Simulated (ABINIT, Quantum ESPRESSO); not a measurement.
An ABINIT input for a self-consistent single point of RuPt (P1, 2 atoms in the cell) (DFT, PBEsol, plane waves, norm-conserving pseudopotentials (PseudoDojo nc-sr-04 PBEsol standard)):

```
# RuPt, PseudoDojo nc-sr-04 PBEsol standard
pp_dirpath "./"
pseudos "Ru.upf, Pt.upf"
acell 5.0860145610 5.0860145610 7.2500722271
rprim
         1.0000000000    0.0000000000    0.0000000000
         0.0000000000    1.0000000000    0.0000000000
         0.0000000000    0.0000000000    1.0000000000
natom 2
ntypat 2
znucl 44 78
typat 1 2
xcart
         4.9795185021    0.0116215433    0.0148118976
         2.6495033394    2.5313857372    3.6102242160
ecut 1143 eV
occopt 3
tsmear 0.1 eV
nband 23
kptopt 1
ngkpt 9 9 6
nshiftk 1
shiftk 0 0 0
nstep 80
tolvrs 1.0e-12
prtwf 0
prtden 0
```

Problem. Translate this input to Quantum ESPRESSO.

Solution. This is the input that was run; spellings and numerical settings could be chosen otherwise.

```fortran
&control
    calculation = 'scf'
    prefix = 'scf'
    outdir = './tmp/'
    pseudo_dir = './'
    verbosity = 'high'
    tprnfor = .true.
    tstress = .true.
/
&system
    ibrav = 0
    nat = 2
    ntyp = 2
    ecutwfc = 40
    ecutrho = 320
    occupations = 'smearing'
    smearing = 'fermi-dirac'
    degauss = 0.0073499
/
&electrons
    conv_thr = 1.0e-11
/
ATOMIC_SPECIES
Ru   101.0700  ru_pbesol_v1.2.uspp.F.UPF
Pt   195.0840  pt_pbesol_v1.4.uspp.F.UPF
CELL_PARAMETERS angstrom
   2.69140300     0.00000000     0.00000000
   0.00000000     2.69140300     0.00000000
   0.00000000     0.00000000     3.83657300
ATOMIC_POSITIONS crystal
Ru   -0.02093900    0.00228500    0.00204300
Pt    0.52093900    0.49771500    0.49795700
K_POINTS automatic
9 9 6  0 0 0
```

Basis settings and potentials, where a program has them, do not carry over. This input uses DFT, PBEsol, plane waves, GBRV 1.5 ultrasoft (PBESOL) pseudopotentials.

The starting cell comes from a database of computed structures (which also holds hypothetical and non-ambient phases and stackings), without a prior relaxation at this level. Its atoms were displaced at random from the sites of space group no. 123. For this run, on top of that: lattice scaled by 0.98.
